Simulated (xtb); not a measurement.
xtb input (GFN2-xTB):

```bash
xtb mol.xyz --gfn 2 --ohess tight --chrg -1 --uhf 0
```
mol.xyz:
```
4

Si     0.02647550    -0.00464284     0.49901456
Cl     1.77147196    -0.89590662    -0.21916662
Cl    -1.65136925    -1.05994866    -0.10845069
Cl    -0.15062963     1.96210347    -0.25411966
```

End of the output:

```
       2    123.27    -0.90888 ( 97.36%)    -0.78908 (  2.64%)    -0.90572
       3    182.01    -0.68802 ( 99.43%)    -0.67368 (  0.57%)    -0.68794
       4    276.13    -0.46437 ( 99.89%)    -0.55025 (  0.11%)    -0.46446
       5    276.92    -0.46292 ( 99.89%)    -0.54941 (  0.11%)    -0.46301
   ------------------------------------------------------------------------

   temp. (K)  partition function   enthalpy   heat capacity  entropy
                                   cal/mol     cal/K/mol   cal/K/mol   J/K/mol
 298.15  VIB   19.6                 2040.014     10.706     12.736
         ROT  0.106E+06              888.752      2.981     25.983
         INT  0.209E+07             2928.767     13.687     38.718
         TR   0.151E+28             1481.254      4.968     40.582
         TOT                        4410.0205    18.6553    79.3003   331.7925

       T/K    H(0)-H(T)+PV         H(T)/Eh          T*S/Eh         G(T)/Eh
   ------------------------------------------------------------------------
    298.15    0.702781E-02    0.100269E-01    0.376781E-01   -0.276512E-01
   ------------------------------------------------------------------------

         :::::::::::::::::::::::::::::::::::::::::::::::::::::
         ::                  THERMODYNAMIC                  ::
         :::::::::::::::::::::::::::::::::::::::::::::::::::::
         :: total free energy         -15.740430714646 Eh   ::
         ::.................................................::
         :: total energy              -15.712779512891 Eh   ::
         :: zero point energy           0.002999125247 Eh   ::
         :: G(RRHO) w/o ZPVE           -0.030650327002 Eh   ::
         :: G(RRHO) contrib.           -0.027651201755 Eh   ::
         :::::::::::::::::::::::::::::::::::::::::::::::::::::

optimized geometry written to: xtbopt.xyz

           -------------------------------------------------
          | TOTAL ENERGY              -15.712779512891 Eh   |
          | TOTAL ENTHALPY            -15.702752572715 Eh   |
          | TOTAL FREE ENERGY         -15.740430714646 Eh   |
          | GRADIENT NORM               0.000147449903 Eh/α |
          | HOMO-LUMO GAP               4.071748271765 eV   |
           -------------------------------------------------

------------------------------------------------------------------------
------------------------------------------------------------------------
 total:
 SCF:
 ANC optimizer:
 analytical hessian:
```

It need not be the lowest isomer of its formula. Whether it binds its extra electron was not tested at this geometry.
